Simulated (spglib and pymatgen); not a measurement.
Space group Im-3m (No. 229); a = b = c = 9.437 Å, α = β = γ = 90.00°

```csv
atom,site,symmetry,x,y,z
Sn,16f,.3m,0.1648,0.1648,0.1648
Sn,12d,-4m.2,0.0000,0.2500,0.5000
Ir,12e,4m.m,0.0000,0.0000,0.3420
```

Q: Expand the sites to the full conventional cell.

A: 40 atoms, in fractional coordinates:

```tsv
atom	x	y	z
Sn	0.1648	0.1648	0.1648
Sn	0.1648	0.1648	0.8352
Sn	0.1648	0.8352	0.1648
Sn	0.1648	0.8352	0.8352
Sn	0.3352	0.3352	0.3352
Sn	0.3352	0.3352	0.6648
Sn	0.3352	0.6648	0.3352
Sn	0.3352	0.6648	0.6648
Sn	0.6648	0.3352	0.3352
Sn	0.6648	0.3352	0.6648
Sn	0.6648	0.6648	0.3352
Sn	0.6648	0.6648	0.6648
Sn	0.8352	0.1648	0.1648
Sn	0.8352	0.1648	0.8352
Sn	0.8352	0.8352	0.1648
Sn	0.8352	0.8352	0.8352
Sn	0.0000	0.2500	0.5000
Sn	0.0000	0.5000	0.2500
Sn	0.0000	0.5000	0.7500
Sn	0.0000	0.7500	0.5000
Sn	0.2500	0.0000	0.5000
Sn	0.2500	0.5000	0.0000
Sn	0.5000	0.0000	0.2500
Sn	0.5000	0.0000	0.7500
Sn	0.5000	0.2500	0.0000
Sn	0.5000	0.7500	0.0000
Sn	0.7500	0.0000	0.5000
Sn	0.7500	0.5000	0.0000
Ir	0.0000	0.0000	0.3420
Ir	0.0000	0.0000	0.6580
Ir	0.0000	0.3420	0.0000
Ir	0.0000	0.6580	0.0000
Ir	0.1580	0.5000	0.5000
Ir	0.3420	0.0000	0.0000
Ir	0.5000	0.1580	0.5000
Ir	0.5000	0.5000	0.1580
Ir	0.5000	0.5000	0.8420
Ir	0.5000	0.8420	0.5000
Ir	0.6580	0.0000	0.0000
Ir	0.8420	0.5000	0.5000
```

The structure is the DFT-relaxed one (GGA, GGA+U or r2SCAN) of Materials Project entry mp-22040. Analysis: spglib and pymatgen, 0.01 Å.
